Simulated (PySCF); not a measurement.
Gas-phase reaction: Ga₂H₆ + 3 C₄H₈ (isobutene) + 2 HCN ⇌ 2 Ga(CH₃)₂NH₂ + 2 C₅H₈ (cyclic)

Computed with PySCF and rigid-rotor harmonic-oscillator thermochemistry at 1 bar. † marks an energy on the PBE0/def2-TZVP geometry and frequencies; other levels use their own. MP2 and CCSD(T) freeze the core. 6-31G* has spherical d functions here. All species are closed-shell singlets. Ga: all electrons, no relativistic terms. Methyl groups turn as free rotors in Ga(CH₃)₂NH₂. Ga₂H₆, Ga(CH₃)₂NH₂: computed as isolated molecules; such fragments, hydroxides, amides, oligomers or adducts are transient or little studied in the gas. MP2 isn't extrapolated to the basis-set limit; its ΔH°(298 K) is -397.2 kJ in def2-SVP and -456.6 kJ in def2-TZVPP. CCSD(T) isn't extrapolated to the basis-set limit. The harmonic model lacks anharmonicity and excited electronic states, which grow with temperature; levels with a mode under 35 cm⁻¹ are left out. Internal rotation in C₄H₈ (isobutene) is treated as a harmonic vibration of one conformer, which makes the entropy rough.

ΔH° and ΔS° at 298 K: BLYP/def2-TZVP† -315 kJ, -277 J/K; CCSD(T)/def2-SVP† -354 kJ, -277 J/K; HF/6-31G* -317 kJ, -281 J/K; MP2/def2-TZVPP† -457 kJ, -277 J/K; PBE0/def2-SVP† -486 kJ, -277 J/K.

### Question
With the heat capacities included, give log10 K (1 bar) at 500, 800, 1600, 2000, 2500 K from BLYP/def2-TZVP†, CCSD(T)/def2-SVP†, HF/6-31G*, MP2/def2-TZVPP†, PBE0/def2-SVP†.

### Answer
| T (K) | BLYP/def2-TZVP† | CCSD(T)/def2-SVP† | HF/6-31G* | MP2/def2-TZVPP† | PBE0/def2-SVP† |
|---|---|---|---|---|---|
| 500 | 18.3 | 22.4 | 18.4 | 33.1 | 36.2 |
| 800 | 5.7 | 8.3 | 5.7 | 15.0 | 16.9 |
| 1600 | -4.9 | -3.7 | -5.1 | -0.3 | 0.6 |
| 2000 | -7.1 | -6.1 | -7.3 | -3.4 | -2.6 |
| 2500 | -8.8 | -8.0 | -9.1 | -5.9 | -5.3 |
